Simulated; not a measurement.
# NiO in P4₂/mmc

```cif
data_Ni2O2
_chemical_formula_sum 'Ni2 O2'
_space_group_name_H-M_alt 'P42/mmc'
_space_group_IT_number 131
_space_group_name_Hall '-P 4c 2'
_cell_length_a 2.83022
_cell_length_b 2.83022
_cell_length_c 5.00871
_cell_angle_alpha 90.000
_cell_angle_beta 90.000
_cell_angle_gamma 90.000
loop_
_atom_site_label
_atom_site_type_symbol
_atom_site_symmetry_multiplicity
_atom_site_Wyckoff_symbol
_atom_site_fract_x
_atom_site_fract_y
_atom_site_fract_z
_atom_site_occupancy
Ni1 Ni 2 c 0.00000 0.50000 0.00000 1
O1 O 2 e 0.00000 0.00000 0.25000 1
```

### Question
How many optical modes are there at Γ, of which symmetry, and which show in IR and Raman spectra?

### Answer
Point group 4/mmm, 4 atoms in the primitive cell, 12 modes. Γ = B1g + Eg + 2A2u + B2u + 3Eu. Acoustic: A2u + Eu. IR active: A2u + 2Eu. Raman active: B1g + Eg. Silent: B2u. (Labels as in phonopy's character tables, standard setting.)

Relaxed structure: PBE, not spin-polarised, no dispersion term. These elements were put into this structure type; it need not be a real phase. Analysis: spglib and pymatgen, 0.01 Å.
